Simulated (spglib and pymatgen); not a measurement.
An unreduced description of a crystal follows.

```cif
data_Ce14Pt6
_chemical_formula_sum 'Ce14 Pt6'
_space_group_name_H-M_alt 'P 1'
_space_group_IT_number 1
_cell_length_a 11.73412
_cell_length_b 9.97699
_cell_length_c 9.97699
_cell_angle_alpha 120.000
_cell_angle_beta 31.761
_cell_angle_gamma 115.159
loop_
_space_group_symop_operation_xyz
  'x, y, z'
loop_
_atom_site_label
_atom_site_type_symbol
_atom_site_fract_x
_atom_site_fract_y
_atom_site_fract_z
_atom_site_occupancy
Ce1 Ce 0.48015 0.46558 0.67087 1
Ce2 Ce 0.98015 0.33616 0.91203 1
Ce3 Ce 0.26206 0.66983 0.29645 1
Ce4 Ce 0.48015 0.07732 0.28261 1
Ce5 Ce 0.98015 0.94790 0.91203 1
Ce6 Ce 0.26206 0.66983 0.68572 1
Ce7 Ce 0.76206 0.74365 0.72263 1
Ce8 Ce 0.48015 0.07732 0.67087 1
Ce9 Ce 0.29438 0.87340 0.06055 1
Ce10 Ce 0.98015 0.33616 0.30029 1
Ce11 Ce 0.79438 0.54007 0.89389 1
Ce12 Ce 0.76206 0.13292 0.72263 1
Ce13 Ce 0.76206 0.74365 0.33336 1
Ce14 Ce 0.26206 0.28056 0.29645 1
Pt1 Pt 0.02827 0.01845 0.18162 1
Pt2 Pt 0.52827 0.39502 0.30505 1
Pt3 Pt 0.52827 0.39502 0.86990 1
Pt4 Pt 0.02827 0.58331 0.18162 1
Pt5 Pt 0.52827 0.83017 0.30505 1
Pt6 Pt 0.02827 0.01845 0.61676 1
```

Problem. Determine the space group and list the independent atoms.

Solution. Hexagonal, point group 6mm, Pearson symbol hP20; the primitive cell holds 20 atoms. Sites, in one of the equivalent choices of origin:

Space group P6₃mc (No. 186); a = b = 9.977 Å, c = 6.176 Å, α = β = 90.00°, γ = 120.00°

```tsv
atom	site	symmetry	x	y	z
Ce	2b	3m.	0.3333	0.6667	0.0681
Ce	6c	.m.	0.1294	0.2588	0.2538
Ce	6c	.m.	0.5369	0.0738	0.0357
Pt	6c	.m.	0.3766	0.1883	0.3020
```

The structure is the DFT-relaxed one (GGA, GGA+U or r2SCAN) of Materials Project entry mp-1182329. By spglib and pymatgen, symprec 0.01 Å.
